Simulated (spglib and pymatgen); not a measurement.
```yaml
crystal:
  lattice:
    - [-3.90446, 3.90446, 6.70577]
    - [3.90446, -3.90446, 6.70577]
    - [3.90446, 3.90446, -6.70577]
  atoms:
    - { symbol: Ba, position: [0.75000, 0.75000, 0.00000] }
    - { symbol: Ba, position: [0.25000, 0.25000, 0.00000] }
    - { symbol: Ce, position: [0.83919, 0.66081, 0.50000] }
    - { symbol: Ce, position: [0.16081, 0.33919, 0.50000] }
    - { symbol: Ce, position: [0.66081, 0.16081, 0.82162] }
    - { symbol: Ce, position: [0.33919, 0.83919, 0.17838] }
    - { symbol: Fe, position: [0.25000, 0.75000, 0.50000] }
    - { symbol: Fe, position: [0.75000, 0.25000, 0.50000] }
    - { symbol: S, position: [0.98547, 0.48547, 0.20106] }
    - { symbol: S, position: [0.01453, 0.51453, 0.79894] }
    - { symbol: S, position: [0.48547, 0.28441, 0.50000] }
    - { symbol: S, position: [0.51453, 0.71559, 0.50000] }
    - { symbol: S, position: [0.28441, 0.78441, 0.79894] }
    - { symbol: S, position: [0.71559, 0.21559, 0.20106] }
    - { symbol: S, position: [0.78441, 0.98547, 0.50000] }
    - { symbol: S, position: [0.21559, 0.01453, 0.50000] }
    - { symbol: S, position: [0.00000, 0.00000, 0.00000] }
    - { symbol: S, position: [0.50000, 0.50000, 0.00000] }
```

Give the reciprocal lattice vectors (with 2π) and the volume of the Brillouin zone.

rows in 1/Å:
```
0.0000  0.8046  0.4685
0.8046  0.0000  0.4685
0.8046  0.8046  0.0000
```

Zone volume 0.6066 Å⁻³.

Reduce the Γ-centred 8×8×8 Monkhorst–Pack mesh by symmetry and time reversal: how many points are left?

59 of 512.

Structure: Materials Project mp-16532, relaxed with DFT. By spglib and pymatgen, symprec 0.01 Å.
